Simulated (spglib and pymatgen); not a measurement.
K₂Al₂O₃F₂ in C2/m

Space group C2/m (No. 12); a = 11.387 Å, b = 8.286 Å, c = 6.187 Å, α = γ = 90.00°, β = 91.26°

| atom | site | symmetry | x | y | z |
|---|---|---|---|---|---|
| K | 4i | m | 0.1582 | 0.0000 | 0.6698 |
| K | 4i | m | 0.3984 | 0.0000 | 0.2559 |
| Al | 8j | 1 | 0.1253 | 0.2009 | 0.1448 |
| O | 4e | -1 | 0.2500 | 0.2500 | 0.0000 |
| O | 4i | m | 0.1221 | 0.0000 | 0.2332 |
| O | 4g | 2 | 0.0000 | 0.2622 | 0.0000 |
| F | 8j | 1 | 0.1314 | 0.3149 | 0.3860 |

**Question.** Generate every atomic position in the conventional cell.

**Answer.** 36 atoms, in fractional coordinates:

| atom | x | y | z |
|---|---|---|---|
| K | 0.1582 | 0.0000 | 0.6698 |
| K | 0.3418 | 0.5000 | 0.3302 |
| K | 0.6582 | 0.5000 | 0.6698 |
| K | 0.8418 | 0.0000 | 0.3302 |
| K | 0.1016 | 0.5000 | 0.7441 |
| K | 0.3984 | 0.0000 | 0.2559 |
| K | 0.6016 | 0.0000 | 0.7441 |
| K | 0.8984 | 0.5000 | 0.2559 |
| Al | 0.1253 | 0.2009 | 0.1448 |
| Al | 0.1253 | 0.7991 | 0.1448 |
| Al | 0.3747 | 0.2991 | 0.8552 |
| Al | 0.3747 | 0.7009 | 0.8552 |
| Al | 0.6253 | 0.2991 | 0.1448 |
| Al | 0.6253 | 0.7009 | 0.1448 |
| Al | 0.8747 | 0.2009 | 0.8552 |
| Al | 0.8747 | 0.7991 | 0.8552 |
| O | 0.2500 | 0.2500 | 0.0000 |
| O | 0.2500 | 0.7500 | 0.0000 |
| O | 0.7500 | 0.2500 | 0.0000 |
| O | 0.7500 | 0.7500 | 0.0000 |
| O | 0.1221 | 0.0000 | 0.2332 |
| O | 0.3779 | 0.5000 | 0.7668 |
| O | 0.6221 | 0.5000 | 0.2332 |
| O | 0.8779 | 0.0000 | 0.7668 |
| O | 0.0000 | 0.2622 | 0.0000 |
| O | 0.0000 | 0.7378 | 0.0000 |
| O | 0.5000 | 0.2378 | 0.0000 |
| O | 0.5000 | 0.7622 | 0.0000 |
| F | 0.1314 | 0.3149 | 0.3860 |
| F | 0.1314 | 0.6851 | 0.3860 |
| F | 0.3686 | 0.1851 | 0.6140 |
| F | 0.3686 | 0.8149 | 0.6140 |
| F | 0.6314 | 0.1851 | 0.3860 |
| F | 0.6314 | 0.8149 | 0.3860 |
| F | 0.8686 | 0.3149 | 0.6140 |
| F | 0.8686 | 0.6851 | 0.6140 |

The structure is the DFT-relaxed one (GGA, GGA+U or r2SCAN) of Materials Project entry mp-974451. Analysis: spglib and pymatgen, 0.01 Å.
